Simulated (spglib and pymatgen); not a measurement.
# Pr₆Ni₃Sn₁₄: one structure

The cell below is in an arbitrary setting: basis, origin, orientation and order of atoms are not standard.

```
Pr6Ni3Sn14
1.0
    0.00000    -4.58342    27.59267
    4.57784     0.00000   -27.59267
    4.57784     0.00000     0.00000
Ni Pr Sn
3 6 14
Cartesian
  6.43566  -2.31234  -5.97188
  6.43566  -2.31234 -13.09079
  4.14674  -2.31234   7.78031
  4.14674  -0.02063  -4.41290
  6.43566  -0.02063 -18.24234
  1.85782  -0.02063  -0.85344
  4.14674  -0.02063 -14.64426
  4.14674  -2.31234   4.27328
  6.43566  -2.31234  -9.52306
  4.14674  -2.31234  -1.61500
  6.43566  -2.31234   1.64921
  6.43566  -0.02063 -12.03675
  6.43566  -2.31234  -3.47199
  4.14674  -0.02063 -20.85537
  4.14674  -0.02063  -9.53410
  1.85782  -2.31234   6.74006
  6.43566  -0.02063 -23.42425
  1.85782  -0.02063  -7.01764
  4.14674  -2.31234  -7.01764
  8.72458  -2.31234 -12.03399
  4.14674  -2.31234  10.27192
  8.72458  -0.02063 -25.94346
  1.85782  -2.31234  12.01854
```

Problem. Determine the space group and list the independent atoms.

Solution. Orthorhombic, point group mm2, Pearson symbol oP23; the primitive cell holds 23 atoms. Sites, in one of the equivalent choices of origin:

Space group Pmm2 (No. 25); a = 4.5778 Å, b = 4.5834 Å, c = 27.5927 Å, α = β = γ = 90.00°

```tsv
atom	site	symmetry	x	y	z
Pr	1a	mm2	0.0000	0.0000	0.1859
Pr	1c	mm2	0.5000	0.0000	0.6847
Pr	1c	mm2	0.5000	0.0000	0.3149
Pr	1a	mm2	0.0000	0.0000	0.8151
Pr	1d	mm2	0.5000	0.5000	0.0007
Pr	1b	mm2	0.0000	0.5000	0.5007
Ni	1d	mm2	0.5000	0.5000	0.8714
Ni	1d	mm2	0.5000	0.5000	0.1294
Ni	1b	mm2	0.0000	0.5000	0.6278
Sn	1a	mm2	0.0000	0.0000	0.4056
Sn	1c	mm2	0.5000	0.0000	0.9096
Sn	1c	mm2	0.5000	0.0000	0.0915
Sn	1a	mm2	0.0000	0.0000	0.5900
Sn	1b	mm2	0.0000	0.5000	0.0915
Sn	1d	mm2	0.5000	0.5000	0.5901
Sn	1d	mm2	0.5000	0.5000	0.4056
Sn	1b	mm2	0.0000	0.5000	0.9097
Sn	1b	mm2	0.0000	0.5000	0.2873
Sn	1d	mm2	0.5000	0.5000	0.7814
Sn	1d	mm2	0.5000	0.5000	0.2200
Sn	1b	mm2	0.0000	0.5000	0.7181
Sn	1a	mm2	0.0000	0.0000	0.0003
Sn	1c	mm2	0.5000	0.0000	0.4969
```

Structure: Materials Project mp-1219950, relaxed with DFT. Analysis: spglib and pymatgen, 0.01 Å.
